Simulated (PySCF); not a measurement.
Gas-phase reaction: 2 (CH3)3N ⇌ N2 + 3 C2H6

Energies from PySCF (xtb for GFN2), thermal terms from the rigid-rotor harmonic-oscillator model, ideal gas at 1 bar. † marks an energy on the PBE0/def2-TZVP geometry and frequencies; other levels use their own. MP2 freezes the core. All species are closed-shell singlets. B3LYP is the form with VWN-RPA correlation. MP2 isn't extrapolated to the basis-set limit; its ΔH°(298 K) is -222.8 kJ in def2-SVP and -206.6 kJ in def2-TZVPP. The harmonic model lacks anharmonicity and excited electronic states, which grow with temperature; levels with a mode under 35 cm⁻¹ are left out. Internal rotation in (CH3)3N, C2H6 is treated as a harmonic vibration of one conformer, which makes the entropy rough.

```json
[
 {"level": "B3LYP/def2-TZVP†", "ΔE electronic, kJ": "-203", "ΔH°(298 K), kJ": "-222", "ΔS°(298 K), J/K": "299", "ΔG°(2500 K), kJ": "-924"},
 {"level": "GFN2-xTB", "ΔE electronic, kJ": "200", "ΔH°(298 K), kJ": "191", "ΔS°(298 K), J/K": "293", "ΔG°(2500 K), kJ": "-484"},
 {"level": "MP2/def2-SVP†", "ΔE electronic, kJ": "-204", "ΔH°(298 K), kJ": "-223", "ΔS°(298 K), J/K": "299", "ΔG°(2500 K), kJ": "-925"},
 {"level": "PBE/def2-SVP", "ΔE electronic, kJ": "-132", "ΔH°(298 K), kJ": "-148", "ΔS°(298 K), J/K": "298", "ΔG°(2500 K), kJ": "-846"},
 {"level": "ωB97X-V/def2-TZVP†", "ΔE electronic, kJ": "-164", "ΔH°(298 K), kJ": "-182", "ΔS°(298 K), J/K": "299", "ΔG°(2500 K), kJ": "-884"}
]
```
ΔH° is lowest at MP2/def2-SVP† and highest at GFN2-xTB. No reference value is set beside these.
